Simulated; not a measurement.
System: disilene, Si₂H₄, net charge 0, singlet state. SMILES: [SiH2]=[SiH2]
Geometry from a B3LYP-D3(BJ)/def2-TZVP optimisation:
```xyz
6

Si    -1.0649    -0.0301     0.1741
Si     1.0649     0.0301    -0.1741
H     -1.8845     1.1541    -0.1595
H     -1.7937    -1.3004    -0.0278
H      1.8845    -1.1541     0.1595
H      1.7937     1.3004     0.0278
```
Charge 0, spin multiplicity 1.

Wanted: vertical triplet-singlet gap (E(triplet) - E(singlet); each state is the SCF solution reached for its spin; for the singlet the Hartree-Fock reference is unstable and T1 is 0.018), in kcal/mol. Correlated levels leave the core frozen unless marked. Open shells are spin-unrestricted. Spin-orbit coupling is left out. Non-relativistic. CBS marks a two-point X^-3 extrapolation of the correlation energy; Hartree-Fock from the larger set. [CCSD(T)-MP2]/basis is that difference in the basis named.

| level | program | vertical triplet-singlet gap (kcal/mol) |
|---|---|---|
| r2SCAN/def2-TZVPD | unnamed code | 33.1 |
| PBE0/def2-TZVPD | unnamed code | [?] |
| SCS-MP2/aug-cc-pV(D+d)Z | unnamed code | 39.5 |
| CCSD/aug-cc-pV(T+d)Z | unnamed code | 37.4 |
| RI-MP2/CBS(aug-cc-pV(T+d)Z,aug-cc-pV(Q+d)Z)+[CCSD(T)-MP2]/aug-cc-pV(T+d)Z | unnamed code | [?] |

Task: Complete the blanks.

Result: 
- PBE0/def2-TZVPD, vertical triplet-singlet gap (kcal/mol): 34.6
- RI-MP2/CBS(aug-cc-pV(T+d)Z,aug-cc-pV(Q+d)Z)+[CCSD(T)-MP2]/aug-cc-pV(T+d)Z, vertical triplet-singlet gap (kcal/mol): 41.5
